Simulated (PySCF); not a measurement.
Gas-phase reaction: 2 TiCl₄ + H₂ + O₂ ⇌ 2 TiCl₃OH + 2 Cl

Method: PySCF energies plus ideal-gas RRHO corrections (1 bar). † marks an energy on the PBE0/def2-TZVP geometry and frequencies; other levels use their own. MP2 and CCSD(T) freeze the core. Open shells (unrestricted): O₂ (multiplicity 3), Cl (multiplicity 2, electronic degeneracy 6); the rest are closed-shell singlets. Spin-orbit splitting is ignored; it lowers the true energy and changes the entropy of Cl. B3LYP is the form with VWN-RPA correlation. TiCl₃OH: computed as isolated molecules; such fragments, hydroxides, amides, oligomers or adducts are transient or little studied in the gas. MP2 isn't extrapolated to the basis-set limit; its ΔH°(298 K) is -35.5 kJ in def2-SVP and -13.0 kJ in def2-TZVPP. CCSD(T) isn't extrapolated to the basis-set limit. The harmonic model lacks anharmonicity and excited electronic states, which grow with temperature; levels with a mode under 35 cm⁻¹ are left out. Soft modes under 120 cm⁻¹ make the harmonic entropy rough for TiCl₄, TiCl₃OH. Warning, large T1 diagnostic: TiCl₄, TiCl₃OH (CCSD(T)/def2-SVP†).

```
level              ΔE electronic, kJ  ΔH°(298 K), kJ  ΔS°(298 K), J/K  ΔG°(1000 K), kJ
-----------------  -----------------  --------------  ---------------  ---------------
B3LYP/def2-TZVP†                 -32             -13               66              -84
CCSD(T)/def2-SVP†                -69             -49               66             -120
HF/def2-TZVP†                   -152            -132               66             -203
MP2/def2-SVP†                    -55             -35               66             -107
PBE/def2-SVP                      26              45               55              -14
PBE/def2-TZVP†                    22              42               66              -29
PBE0/def2-QZVP†                  -24              -4               66              -75
PBE0/def2-TZVP                   -15               4               66              -67
```
ΔH° is lowest at HF/def2-TZVP† and highest at PBE/def2-SVP. No reference value is set beside these.
